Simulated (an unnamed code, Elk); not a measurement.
An unnamed-code input for a self-consistent single point of Ba (Im-3m, 1 atom in the cell) (DFT, PBE, plane waves, PAW files):

Input for the unnamed code:
```yaml
crystal:
  lattice:
    - [-2.483660, 2.483660, 2.483660]
    - [2.483660, -2.483660, 2.483660]
    - [2.483660, 2.483660, -2.483660]
  atoms:
    - { symbol: Ba, position: [0.000000, 0.000000, 0.000000] }
basis:
  ecutwfc: 30.9 Ry
kpoints:
  mp_grid: { grid: [9, 9, 9] }
hamiltonian:
  xc: pbe
  pseudopotentials: { paw: { folder: ./paw }, kind: paw }
scf:
  occupations: { method: fermi_dirac, width: 0.0073 Ry }
output:
  forces: true
  eigenvalues: true
  stress: true
```

Translate this input to Elk.

This is the input that was run; spellings and numerical settings could be chosen otherwise.

```
tasks
  0

xctype
  20

rgkmax
  7.0

stype
  3

swidth
  0.00367493

scale
  1.889726125

avec
   -2.4836600000    2.4836600000    2.4836600000
    2.4836600000   -2.4836600000    2.4836600000
    2.4836600000    2.4836600000   -2.4836600000

atoms
  1   : nspecies
  'Ba.in'   : spfname
  1   : natoms; atposl, bfcmt below
  0.0000000000  0.0000000000  0.0000000000    0.0 0.0 0.0

ngridk
  9 9 9
```

Basis settings and potentials, where a program has them, do not carry over. This input uses DFT, PBE, all-electron FP-LAPW, Elk's shipped species files, default APW+lo basis. The width in Ry is rounded to four decimals.

The starting cell has typed, rounded lattice constants, without a prior relaxation at this level. Its lattice was rescaled by a random factor within 2.5 % of one. For this run, on top of that: lattice scaled by 0.98.
